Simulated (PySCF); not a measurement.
Vertical excitations of a molecule C4H4Cl2 from TDA-PBE/def2-SVPD (PySCF 2.14.0), as energy in eV (oscillator strength): 4.82 (0.000), 5.00 (0.000), 5.23 (0.000), 5.34 (0.322), 5.59 (0.000), 5.96 (0.000), 6.23 (0.000), 6.53 (0.240), 6.61 (0.032), 6.67 (0.000). Lowest triplet (TDA): 3.05 eV. Geometry: B3LYP-D3(BJ)/def2-SVP. The values are those of a single conformer.

Which molecule gave these data?
A) C=C(Cl)C(=C)Cl
B) Cl/C=C\C=C/Cl
C) C#CCC(Cl)Cl
D) CC=C=C(Cl)Cl

A, C=C(Cl)C(=C)Cl
